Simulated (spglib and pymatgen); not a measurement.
**OsO$_{2}$: one structure**

```
CELL_PARAMETERS angstrom
      4.89610     0.00000     0.00000
      0.00000     4.89610     0.00000
      0.00000     0.00000     4.89610
ATOMIC_POSITIONS crystal
  Os 0.50000 0.50000 0.00000
  Os 0.00000 0.50000 0.50000
  Os 0.00000 0.00000 0.00000
  Os 0.50000 0.00000 0.50000
  O  0.15047 0.84953 0.34953
  O  0.84953 0.15047 0.65047
  O  0.34953 0.15047 0.84953
  O  0.65047 0.84953 0.15047
  O  0.65047 0.65047 0.65047
  O  0.34953 0.34953 0.34953
  O  0.84953 0.34953 0.15047
  O  0.15047 0.65047 0.84953
```

**Question.** Write the same structure as an XYZ file.

**Answer.** 
```xyz
12
Lattice="4.8961 0.0000 0.0000 0.0000 4.8961 0.0000 0.0000 0.0000 4.8961" Properties=species:S:1:pos:R:3 pbc="T T T"
Os     2.4480     2.4480     0.0000
Os     0.0000     2.4480     2.4480
Os     0.0000     0.0000     0.0000
Os     2.4480     0.0000     2.4480
O      0.7367     4.1594     1.7113
O      4.1594     0.7367     3.1848
O      1.7113     0.7367     4.1594
O      3.1848     4.1594     0.7367
O      3.1848     3.1848     3.1848
O      1.7113     1.7113     1.7113
O      4.1594     1.7113     0.7367
O      0.7367     3.1848     4.1594
```

Coordinates from mp-1095264 of the Materials Project (computed, not measured). Analysis: spglib and pymatgen, 0.01 Å.
